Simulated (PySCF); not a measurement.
Gas-phase reaction: 4 SiH₄ + 5 C + C₃H₈ = 4 vinylsilane

Computed with PySCF and rigid-rotor harmonic-oscillator thermochemistry at 1 bar. † marks an energy on the PBE0/def2-TZVP geometry and frequencies; other levels use their own. MP2 and CCSD(T) freeze the core. 6-31G* has spherical d functions here. Open shells (unrestricted): C (multiplicity 3); the rest are closed-shell singlets. Spin-orbit splitting is ignored; it lowers the true energy and changes the entropy of C. B3LYP is the form with VWN-RPA correlation. MP2 isn't extrapolated to the basis-set limit. CCSD(T) isn't extrapolated to the basis-set limit.

```json
[
 {"level": "B3LYP/6-31G*", "ΔH°(298 K), kJ": "(withheld)"},
 {"level": "CCSD(T)/def2-SVP†", "ΔH°(298 K), kJ": "-3057"},
 {"level": "CCSD(T)/def2-TZVPP†", "ΔH°(298 K), kJ": "-3108"},
 {"level": "MP2/def2-SVP†", "ΔH°(298 K), kJ": "(withheld)"},
 {"level": "MP2/def2-TZVPP†", "ΔH°(298 K), kJ": "-3260"},
 {"level": "PBE/def2-SVP", "ΔH°(298 K), kJ": "(withheld)"},
 {"level": "ωB97M-V/def2-TZVP†", "ΔH°(298 K), kJ": "-3232"}
]
```

Task: Some entries are withheld; supply them.

Result: 
- B3LYP/6-31G*, ΔH°(298 K), kJ: -3155
- MP2/def2-SVP†, ΔH°(298 K), kJ: -3182
- PBE/def2-SVP, ΔH°(298 K), kJ: -3433
